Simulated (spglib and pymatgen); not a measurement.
```cif
data_B4La6N8
_chemical_formula_sum 'La6 B4 N8'
_space_group_name_H-M_alt 'Immm'
_space_group_IT_number 71
_space_group_name_Hall '-I 2 2'
_cell_length_a 3.62935
_cell_length_b 6.41342
_cell_length_c 10.99966
_cell_angle_alpha 90.000
_cell_angle_beta 90.000
_cell_angle_gamma 90.000
loop_
_space_group_symop_operation_xyz
  'x, y, z'
  '-x, -y, -z'
  '-x, -y, z'
  'x, y, -z'
  'x, -y, -z'
  '-x, y, z'
  '-x, y, -z'
  'x, -y, z'
  'x+1/2, y+1/2, z+1/2'
  '-x+1/2, -y+1/2, -z+1/2'
  '-x+1/2, -y+1/2, z+1/2'
  'x+1/2, y+1/2, -z+1/2'
  'x+1/2, -y+1/2, -z+1/2'
  '-x+1/2, y+1/2, z+1/2'
  '-x+1/2, y+1/2, -z+1/2'
  'x+1/2, -y+1/2, z+1/2'
loop_
_atom_site_label
_atom_site_type_symbol
_atom_site_symmetry_multiplicity
_atom_site_Wyckoff_symbol
_atom_site_fract_x
_atom_site_fract_y
_atom_site_fract_z
_atom_site_occupancy
La1 La 4 j 0.00000 0.50000 0.20083 1
La2 La 2 a 0.00000 0.00000 0.00000 1
B1 B 4 h 0.00000 0.14172 0.50000 1
N1 N 8 l 0.00000 0.25444 0.38273 1
```

Which lines does a powder of this crystal give with Ag Kα radiation (λ = 0.560885 Å)?

Simulated powder pattern, Ag Kα, λ = 0.560885 Å (kinematic, ideal powder, no thermal factors, no anomalous dispersion; the 30 strongest lines at most, above 1 %, up to 2θ = 30°):

```json
[
 {"2θ (°)": "9.33", "d (Å)": "3.447", "I/Imax (%)": "16", "hkl": "(101)"},
 {"2θ (°)": "10.03", "d (Å)": "3.207", "I/Imax (%)": "32", "hkl": "(020)"},
 {"2θ (°)": "10.11", "d (Å)": "3.183", "I/Imax (%)": "62", "hkl": "(013)"},
 {"2θ (°)": "10.19", "d (Å)": "3.159", "I/Imax (%)": "8.4", "hkl": "(110)"},
 {"2θ (°)": "11.71", "d (Å)": "2.750", "I/Imax (%)": "6.5", "hkl": "(004)"},
 {"2θ (°)": "11.75", "d (Å)": "2.739", "I/Imax (%)": "100", "hkl": "(112)"},
 {"2θ (°)": "13.72", "d (Å)": "2.348", "I/Imax (%)": "34", "hkl": "(121)"},
 {"2θ (°)": "15.44", "d (Å)": "2.087", "I/Imax (%)": "13", "hkl": "(024)"},
 {"2θ (°)": "17.15", "d (Å)": "1.881", "I/Imax (%)": "25", "hkl": "(105)"},
 {"2θ (°)": "17.47", "d (Å)": "1.847", "I/Imax (%)": "17", "hkl": "(033)"},
 {"2θ (°)": "17.78", "d (Å)": "1.815", "I/Imax (%)": "13", "hkl": "(200)"},
 {"2θ (°)": "18.48", "d (Å)": "1.747", "I/Imax (%)": "26", "hkl": "(132)"},
 {"2θ (°)": "19.90", "d (Å)": "1.623", "I/Imax (%)": "24", "hkl": "(125)"},
 {"2θ (°)": "20.15", "d (Å)": "1.603", "I/Imax (%)": "8.2", "hkl": "(040)"},
 {"2θ (°)": "20.30", "d (Å)": "1.592", "I/Imax (%)": "4.1", "hkl": "(026)"},
 {"2θ (°)": "20.46", "d (Å)": "1.579", "I/Imax (%)": "11", "hkl": "(220)"},
 {"2θ (°)": "20.49", "d (Å)": "1.576", "I/Imax (%)": "19", "hkl": "(213)"},
 {"2θ (°)": "21.18", "d (Å)": "1.526", "I/Imax (%)": "9.2", "hkl": "(017)"},
 {"2θ (°)": "22.25", "d (Å)": "1.454", "I/Imax (%)": "5.1", "hkl": "(141)"},
 {"2θ (°)": "23.63", "d (Å)": "1.370", "I/Imax (%)": "7.2", "hkl": "(224)"},
 {"2θ (°)": "25.03", "d (Å)": "1.294", "I/Imax (%)": "12", "hkl": "(233)"},
 {"2θ (°)": "25.59", "d (Å)": "1.266", "I/Imax (%)": "5.7", "hkl": "(037)"},
 {"2θ (°)": "25.71", "d (Å)": "1.261", "I/Imax (%)": "10", "hkl": "(118)"},
 {"2θ (°)": "26.57", "d (Å)": "1.220", "I/Imax (%)": "15", "hkl": "(145)"},
 {"2θ (°)": "26.79", "d (Å)": "1.211", "I/Imax (%)": "4.5", "hkl": "(053)"},
 {"2θ (°)": "26.99", "d (Å)": "1.202", "I/Imax (%)": "6.6", "hkl": "(240)"},
 {"2θ (°)": "27.47", "d (Å)": "1.181", "I/Imax (%)": "8.3", "hkl": "(152)"},
 {"2θ (°)": "27.78", "d (Å)": "1.168", "I/Imax (%)": "8.0", "hkl": "(217)"},
 {"2θ (°)": "27.93", "d (Å)": "1.162", "I/Imax (%)": "8.5", "hkl": "(312)"},
 {"2θ (°)": "29.49", "d (Å)": "1.102", "I/Imax (%)": "6.2", "hkl": "(138)"}
]
```

Structure: Materials Project mp-569935, relaxed with DFT. By spglib and pymatgen, symprec 0.01 Å.
